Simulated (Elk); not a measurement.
How a calculation on CdS (P6_3/mmc, 4 atoms in the cell) responds to its settings

CdS has the hexagonal space group P6₃/mmc (No. 194), the NiAs type structure, Pearson symbol hP4. Lattice parameters: a = b = 3.9841 Å, c = 5.5528 Å, α = β = 90.00°, γ = 120.00°. Cd on 2a is surrounded by 6 S at 2.687 Å (octahedral). S on 2c sees 6 Cd at 2.687 Å. (Neighbours: up to the widest gap in distance over summed covalent radii, below 1.35, at either atom; cation-cation and far metal-metal contacts left out.)

Base run A: PBE, all-electron FP-LAPW, Elk's shipped species files, default APW+lo basis run with Elk 10.2.4, self-consistent single point.

Its settings: xctype = 20; rgkmax = 7; stype = 1; swidth = 0.00183747 Ha; ngridk = 5 5 3; rmtscf = 0.95.

The starting cell was generated: these elements placed on a structure prototype, without a prior relaxation; it need not be a known phase or ordering of this composition. Values depend on the basis (sphere radii, cutoffs, local orbitals), which need not be converged. The run gives no clean gap (levels at the Fermi energy touch, overlap or are partly filled at this smearing), which alone does not show that the compound is a metal. Without a gap this mesh is coarse (it stands for a supercell whose shortest vector is 17 Å).

ΔE is the total energy (no entropy term) per atom less that of run A. A dash stands where there is no value to compare (another energy zero or no entropy term, no result, no spin, no clean gap, or a mesh too coarse for one). 

```tsv
run	stype, swidth	ΔE (meV/atom)
A	1, 0.00183747 Ha	0.00
B	0, 0.00183747 Ha	0.19
C	0, 0.00734986 Ha	0.68
D	3, 0.00183747 Ha	–
E	3, 0.00367493 Ha	–
F	1, 0.00367493 Ha	-0.10
G	1, 0.0110248 Ha	-0.52
```

Run G against A: The total energy hardly moves (within 1 meV/atom).

Run C against A: The total energy is nearly the same (within 1 meV/atom).
